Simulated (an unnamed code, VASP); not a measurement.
# AlSe: VASP beside the unnamed code

One calculation is typed for both programs; each brings its own data sets. How far apart do they land? Of the first pair: The structure shown is the start of the unnamed-code relaxation below; VASP solves that cell, so the two are compared at the walk's first step.

Program: the unnamed code. Level of theory: plane waves, with VASP 6.6.1 beside it; PBE with D3(BJ). Results are calculated unless marked as measured.

## 1. The structure

The cell holds 4 atoms: 2 Al and 2 Se. Its edges and angles: a = 3.780 Å, b = 3.780 Å, c = 37.000 Å, α = 90.0°, β = 90.0°, γ = 120.0°. Vacuum lies along c.

## 2. The unnamed code: relaxation, PBE with D3(BJ)

The unnamed code runs on its default PAW (the set named soft_2) files.

The two programs are compared at the cell with which this relaxation starts, whose forces are those of its first step.

Input file input.yaml:

```yaml
crystal:
  lattice:
    - [3.78, 0.0, 0.0]
    - [-1.89, 3.2735760263, 0.0]
    - [0.0, 0.0, 37.0]
  atoms:
    - { symbol: Al, position: [0.3333333333, 0.6666666667, 0.5348648648] }
    - { symbol: Al, position: [0.3333333333, 0.6666666667, 0.4651351352] }
    - { symbol: Se, position: [0.6666666667, 0.3333333333, 0.5662162162] }
    - { symbol: Se, position: [0.6666666667, 0.3333333333, 0.4337837838] }
  periodic: [true, true, false]
kpoints:
  mp_grid: { grid: [6, 6, 1] }
hamiltonian:
  xc: pbe
  dispersion: d3bj
scf:
  occupations: { method: fermi_dirac, width: 0.02 }
relax:
  f_tol: 0.01
  max_steps: 100
  cell: {}
```

On the command line:

```bash
$ dft run input.yaml --threads 4 --pin off --max-ram 17510MiB --backend cpu --events-out ev --progress --plain --runs-dir out
```

Numbers of over 12 decimals in the logs are rounded to 6 here.

What it wrote:

```text
Engine: dft, aarch64-unknown-linux-gnu
Pseudopotentials: kind: paw
Pseudopotential: Al, paw, valence charge 3, recommended cutoff 420 eV (normal), Al.paw
Pseudopotential: Se, paw, valence charge 16, recommended cutoff 420 eV (normal), Se.paw
Functional definition: PBE
  parameter kappa = 0.804
  parameter beta = 0.066725
  exchange = pbe_x(kappa = kappa, mu = beta*pi^2/3)
  correlation = pbe_c(beta = beta)
Crystal: 4 atoms, lattice volume = 457.842 Å³
Basis set: ecut = 420 eV, 8979 PW (Γ), exchange–correlation on 54×54×500 points (8 copies of the dense FFT grid, shifted against one another)
Bands: 23, of which v1, the nominal top of the filled ones, is band 19 counted from 1 (18 counted from 0)
Symmetry: 12 space group operations
Space group: P-6m2 (ITA 187), of the structure as read, at distance tolerance 7.7e-5 Å
k-points: 7 of 36 (time reversal used)
Non-local potential: Al, projectors of the file, l = 0: 2, l = 1: 2, l = 2: 1
Non-local potential: Se, projectors of the file, l = 0: 2, l = 1: 2, l = 2: 3, l = 3: 1
PAW form: soft (Blöchl's): semilocal exchange-correlation on the pseudo side does not see the compensation charge
PAW one-centre angular grid: Al, 110 points (default); XC on 64 Gauss nodes
PAW one-centre angular grid: Se, 590 points (default); XC on 64 Gauss nodes
Initial density: superposition of atomic densities (neutral atoms: chi_scale 0, normalization atom), corrected by the library's trained network
Initial wavefunctions: pseudopotential atomic-orbital guess
Functional: x = pbe(κ = 0.804, μ = 0.219515), c = pbe(β = 0.066725)
SCF iter   1: F=—  HF=-12016.885082 eV  |F-HF|=—  |Δ(HF+E_count)|=         —  Δρ=1.04e-3  dr2=1.29e-2  ethr=1.77e-3  ⟨swp⟩=13.1  Hψ=1134  notcnv=0
preconditioner: auto → Resta (q_TF=auto, 1.802 Å⁻¹)  ε∞=1.7  [insulator: Δε(μ)=1.995 eV  Ē_g=8.810 eV  σ=0.020 eV  W_gap=1.00  n_scr=20 (ndim 8)  ℏωp=7.4 eV  f_vac=0.760  D(μ)=0.00/eV (n_scr^D=0)  ε∞_Penn≈1.7  vacuum switching on, ρ_ref=5.6e-3 e/Å³]
SCF iter   2: F=—  HF=-12016.880997 eV  |F-HF|=—  |Δ(HF+E_count)|=   4.09e-3  Δρ=4.94e-4  dr2=3.82e-3  ethr=3.40e-5  ⟨swp⟩=4.3  Hψ=396  notcnv=0
SCF iter   3: F=—  HF=-12016.880519 eV  |F-HF|=—  |Δ(HF+E_count)|=   4.78e-4  Δρ=2.37e-4  dr2=3.22e-4  ethr=1.01e-5  ⟨swp⟩=3.0  Hψ=275  notcnv=0
SCF iter   4: F=—  HF=-12016.880699 eV  |F-HF|=—  |Δ(HF+E_count)|=   1.80e-4  Δρ=9.29e-5  dr2=3.78e-5  ethr=8.47e-7  ⟨swp⟩=2.9  Hψ=243  notcnv=0
SCF iter   5: F=—  HF=-12016.880738 eV  |F-HF|=—  |Δ(HF+E_count)|=   3.92e-5  Δρ=1.32e-5  dr2=1.34e-6  ethr=9.95e-8  ⟨swp⟩=3.0  Hψ=267  notcnv=0
SCF iter   6: F=-12016.880740 eV  HF=-12016.880740 eV  |F-HF|=4.56e-9  |Δ(HF+E_count)|=   1.38e-6  Δρ=2.56e-6  dr2=7.93e-8  ethr=2.63e-10  ⟨swp⟩=4.7  Hψ=877  notcnv=0
SCF 1 converged in 6 iterations: F = -12016.880740 eV  dr2 = 7.93e-8
  greatest PAW one-centre occupation: 1.000 electrons in one spin orbital (limit 2), on the Se atom at site 2 (counted from 0), in its partial waves of l = 2
relax step   1: F+E_penalty+E_count = -12016.88073977 eV  Δ(F+E_penalty+E_count) = +0.000e0 eV  max|allowed force component| = 6.248e-2 eV/Å  Δτ_max = 0.0000 Å  P = -1.205 N/m  Ω = 457.842 Å³  fix = [c, alpha, beta]  reactions: c -0.000 N/m  (6 SCF iters, dr2 threshold 1.00e-7 eV, accepted)
[...]
relax step   3: F+E_penalty+E_count = -12016.89172741 eV  Δ(F+E_penalty+E_count) = -1.074e-3 eV  max|allowed force component| = 4.810e-2 eV/Å  Δτ_max = 0.0044 Å  P = +0.097 N/m  Ω = 447.396 Å³  energy of the carried Pulay correction = +3.130e-4 eV  fix = [c, alpha, beta]  reactions: c +0.000 N/m  (5 SCF iters, dr2 threshold 4.00e-7 eV, accepted)
[...]
relax step   4: F+E_penalty+E_count = -12016.89200452 eV  Δ(F+E_penalty+E_count) = -2.771e-4 eV  max|allowed force component| = 1.007e-2 eV/Å  Δτ_max = 0.0089 Å  P = +0.012 N/m  Ω = 446.907 Å³  energy of the carried Pulay correction = +3.278e-4 eV  fix = [c, alpha, beta]  reactions: c +0.000 N/m  (5 SCF iters, dr2 threshold 1.45e-7 eV, accepted)
[...]
relax step   5: F+E_penalty+E_count = -12016.89202098 eV  Δ(F+E_penalty+E_count) = -1.647e-5 eV  max|allowed force component| = 1.573e-4 eV/Å  Δτ_max = 0.0023 Å  P = +0.003 N/m  Ω = 447.216 Å³  energy of the carried Pulay correction = +3.184e-4 eV  fix = [c, alpha, beta]  reactions: c +0.000 N/m  (6 SCF iters, dr2 threshold 6.33e-9 eV, accepted)
[...]
relax step   6: F+E_penalty+E_count = -12016.89174313 eV  Δ(F+E_penalty+E_count) = +2.779e-4 eV  max|allowed force component| = 1.141e-4 eV/Å  Δτ_max = 0.0000 Å  P = -0.001 N/m  Ω = 447.216 Å³  fix = [c, alpha, beta]  reactions: c -0.000 N/m  stress off target by 6.01e-4 N/m on what of the cell is left free  SCF on the basis re-selected at this cell (its energy is not comparable with the rows above)  (6 SCF iters)
basis re-selected at this cell: Δ(F+E_penalty+E_count) = +2.779e-4 eV, ΔP = -0.004 N/m vs the last step (what re-selecting the basis moved, of the pressure what is left beyond the Pulay correction that the steps carried, after the strain that the cell walked since its last selection, with what the two solves' SCF thresholds leave and, on support functions, any second-order correction that the steps lacked; it is no measure of the basis error at this ecutwfc). The dense FFT grid was sized anew with the basis: this SCF ran on 25×25×250 points, the steps before it on 27×27×250, so part of this shift can come from that change (see relax.cell in the input reference). [rest of the remark cut]
SCF converged after 6 iterations
Free energy (F): -12016.891743 eV
Harris-Foulkes:  -12016.891743 eV  (|F-HF|=2.55e-11)
Internal energy: -12016.891743 eV  (E = F + TS)
E sigma→0 (E₀):  -12016.891743 eV
Fermi energy:    -4.838113 eV
--- Per-component energies (eV) ---
  E_band       = -1242.731990
  E_kinetic    = 282.471940
  E_local      = -76599.073064  (includes V_loc(G=0)·N_el)
  E_nonlocal   = -1171.251622
  E_hartree    = 38033.539119
  E_xc         = -287.532524
  E_vxc        = -253.694078  (∫ρ·V_xc dr)
  E_paw        = -4756.726203  (= ΣΔE_a)
  E_vpaw       = 431.737849  (= ΣTr[D̂ρ^β])
  E_aug_tail   = -0.001185  (compensation charges beyond the density's cutoff)
  E_ewald      = 32482.554773
  E_disp       = -0.872977  (pairwise vdW)
  E_smearing   = -0.000000  (= −TS)
  E_closure    = -0.000000  (closes the sum)
  Σ components = -12016.891743   (vs F -12016.891743, Δ=0.00e0)
--- Forces (eV/Å), atoms counted from 1 ---
  atom   1  Al     0.00000000    -0.00000000    -0.00006974
  atom   2  Al     0.00000000    -0.00000000     0.00006974
  atom   3  Se     0.00000000     0.00000000    -0.00011405
  atom   4  Se    -0.00000000     0.00000000     0.00011405
  max |Σ_I F_I| component: 2.27e-16 eV/Å
--- 2D stress c σ (N/m, compression-positive) ---
       -0.000601      -0.000000       0.000000
        0.000000      -0.000601       0.000000
        0.000000       0.000000       0.000000
  P = ½ c Tr σ = -0.0006 N/m
--- Relaxed structure (5 steps of the walk, 5 accepted, 1 SCFs on fresh bases) ---
  F+E_penalty+E_count = -12016.89174313 eV   max|allowed force component| = 1.141e-4 eV/Å   (the final SCF, on the basis selected at the relaxed cell)
  cell:  # Å, volume = 447.2164 Å³
    - [3.735878, 0, 0.0]
    - [-1.867939, 3.235365, 0.0]
    - [0.0, 0.0, 37.0]
  atoms:
    - { symbol: Al, position: [0.333333, 0.666667, 0.534655] }
    - { symbol: Al, position: [0.333333, 0.666667, 0.465345] }
    - { symbol: Se, position: [0.666667, 0.333333, 0.566352] }
    - { symbol: Se, position: [0.666667, 0.333333, 0.433648] }
```

Elapsed: 9.5 s, on 4 threads of Arm Neoverse V1, shared host; peak memory 0.65 GiB.

Reading the cycles: dr2 is the Hartree energy of the density residual (eV), the measure of convergence; HF is the Harris–Foulkes estimate of the energy, which meets the free energy F at convergence.

## 3. VASP: single point, PBE with D3(BJ), start cell, pair 1

The same cell, functional, mesh and smearing now go to VASP, with its own data sets.

Lines of VASP's logs that name or quote its potential files are left out.

Input file INCAR:

```
SYSTEM = AlSe
PREC = Accurate
ENCUT = 400
EDIFF = 1E-06
NELM = 120
ISMEAR = -1
SIGMA = 0.02
LREAL = .FALSE.
ALGO = Normal
GGA = PE
IVDW = 12
NBANDS = 15
LORBIT = 11
LWAVE = .FALSE.
LCHARG = .FALSE.
ISIF = 2
LDIPOL = .TRUE.
IDIPOL = 3
DIPOL = 0.5 0.5 0.5
LVHAR = .TRUE.
LASPH = .TRUE.
GGA_COMPAT = .FALSE.
EFERMI = MIDGAP
NELMDL = -8
KPAR = 2
```

Input file POSCAR:

```
AlSe
1.0
    3.7800000000      0.0000000000      0.0000000000
   -1.8900000000      3.2735760000      0.0000000000
    0.0000000000      0.0000000000     37.0000000000
Al Se
2 2
Direct
    0.3333333333      0.6666666667      0.5348648649
    0.3333333333      0.6666666667      0.4651351351
    0.6666666667      0.3333333333      0.5662162162
    0.6666666667      0.3333333333      0.4337837838
```

Input file KPOINTS:

```
Automatic mesh
0
Gamma
6 6 1
0 0 0
```

PAW data sets: Al and Se (PBE family, release 64).

On the command line:

```bash
$ mpirun -np 2 vasp_std
```

What it wrote:

```text
[banner, memory and clock lines left out]
running    2 mpi-ranks, on    1 nodes
 distrk:  each k-point on    1 cores,    2 groups
 distr:  one band on    1 cores,    1 groups

 POSCAR found type information on POSCAR AlSe
 POSCAR found :  2 types and       4 ions
 LDA part: xc-table for (Slater+PW92), standard interpolation
 POSCAR, INCAR and KPOINTS ok, starting setup
 FFT: planning ... GRIDC
 FFT: planning ... GRID_SOFT
 FFT: planning ... GRID
 WAVECAR not read
 entering main loop
       N       E                     dE             d eps       ncg     rms          rms(c)
DAV:   1     0.115017147902E+03    0.11502E+03   -0.43779E+03   210   0.633E+02
DAV:   2    -0.980685818015E+00   -0.11600E+03   -0.10748E+03   357   0.128E+02
DAV:   3    -0.171157810204E+02   -0.16135E+02   -0.15953E+02   266   0.585E+01
DAV:   4    -0.176564149323E+02   -0.54063E+00   -0.53941E+00   295   0.133E+01
DAV:   5    -0.176678531823E+02   -0.11438E-01   -0.11437E-01   273   0.191E+00
DAV:   6    -0.176683723701E+02   -0.51919E-03   -0.51918E-03   342   0.431E-01
DAV:   7    -0.176683813074E+02   -0.89372E-05   -0.89372E-05   281   0.456E-02
DAV:   8    -0.176683813889E+02   -0.81559E-07   -0.81570E-07   262   0.625E-03    0.533E+00
DAV:   9    -0.174277060829E+02    0.24068E+00   -0.32982E-01   259   0.266E+00    0.328E+00
DAV:  10    -0.173661361257E+02    0.61570E-01   -0.28767E-01   273   0.252E+00    0.547E-01
DAV:  11    -0.173641165366E+02    0.20196E-02   -0.15853E-02   280   0.719E-01    0.212E-01
DAV:  12    -0.173639491191E+02    0.16742E-03   -0.18659E-03   301   0.255E-01    0.823E-02
DAV:  13    -0.173638666896E+02    0.82429E-04   -0.26972E-04   259   0.928E-02    0.376E-02
DAV:  14    -0.173637578892E+02    0.10880E-03   -0.26536E-04   294   0.779E-02    0.244E-02
DAV:  15    -0.173638054730E+02   -0.47584E-04   -0.31953E-05   273   0.256E-02    0.171E-02
DAV:  16    -0.173639827847E+02   -0.17731E-03   -0.55512E-05   245   0.291E-02    0.874E-03
DAV:  17    -0.173640531376E+02   -0.70353E-04   -0.77823E-06   280   0.112E-02    0.787E-03
DAV:  18    -0.173640974196E+02   -0.44282E-04   -0.29974E-06   280   0.629E-03    0.195E-03
DAV:  19    -0.173641381312E+02   -0.40712E-04   -0.66517E-07   231   0.335E-03    0.101E-03
DAV:  20    -0.173641568526E+02   -0.18721E-04   -0.57446E-07   224   0.218E-03    0.172E-03
DAV:  21    -0.173641694702E+02   -0.12618E-04   -0.37554E-07   203   0.210E-03    0.489E-04
DAV:  22    -0.173641717378E+02   -0.22676E-05   -0.32588E-08   231   0.768E-04    0.281E-04
DAV:  23    -0.173641745399E+02   -0.28021E-05   -0.74104E-08   189   0.771E-04    0.229E-04
DAV:  24    -0.173641751931E+02   -0.65329E-06   -0.13243E-08   231   0.369E-04
   1 F= -.18215550E+02 E0= -.18215550E+02  d E =0.000000E+00
```

Hardware: 2 MPI ranks of Intel Xeon Platinum 8488C (Sapphire Rapids), shared host.

(Part 1 of 2 ends here.)

[Lines on the potential files, build, host, timing and source positions are cut from VASP's logs without a mark.]

[Logs are printed without paths, hosts, clocks, repeated set-up lines and the standing remarks that a program may print on its own settings, such as how far it seeks lower states.]

[Hosts, paths, dates, database ids (printed as entryN), source tags and the programs' standing remarks are cut or masked in the printed files.]

[VASP runs that did not converge can be left out without a line of their own.]
